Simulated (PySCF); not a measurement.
Gas-phase reaction: 3 SiH3I = SiI2 + HI + 2 SiH4

Energies from PySCF (xtb for GFN2), thermal terms from the rigid-rotor harmonic-oscillator model, ideal gas at 1 bar. Table values come from the NASA 1993 polynomials. † marks an energy on the PBE0/def2-TZVP geometry and frequencies; other levels use their own. CCSD(T) freezes the core. All species are closed-shell singlets. I: scalar-relativistic def2 core potential, no spin-orbit coupling. CCSD(T) isn't extrapolated to the basis-set limit; its ΔH°(298 K) is 177.2 kJ in def2-SVP and 195.7 kJ in def2-TZVPP. The harmonic model lacks anharmonicity and excited electronic states, which grow with temperature; levels with a mode under 35 cm⁻¹ are left out. Soft modes under 120 cm⁻¹ make the harmonic entropy rough for SiI2. The table's entry may be an old estimate for SiH3I, SiI2 (not checked at source).

log10 K (1 bar standard state):

```tsv
T (K)	table	BLYP/def2-TZVP†	CCSD(T)/def2-TZVPP†	GFN2-xTB	M06-2X/def2-TZVP†
600	-10.4	-6.6	-10.5	-15.6	-11.4
1200	-2.1	-0.1	-2.1	-4.7	-2.6
1400	-0.9	0.7	-1.0	-3.2	-1.4
1800	0.6	1.9	0.6	-1.2	0.3
2000	1.1	2.3	1.1	-0.5	0.8
```
Ten kJ in ΔG° is worth 0.87 decades in K at 600 K and 0.26 at 2000 K.
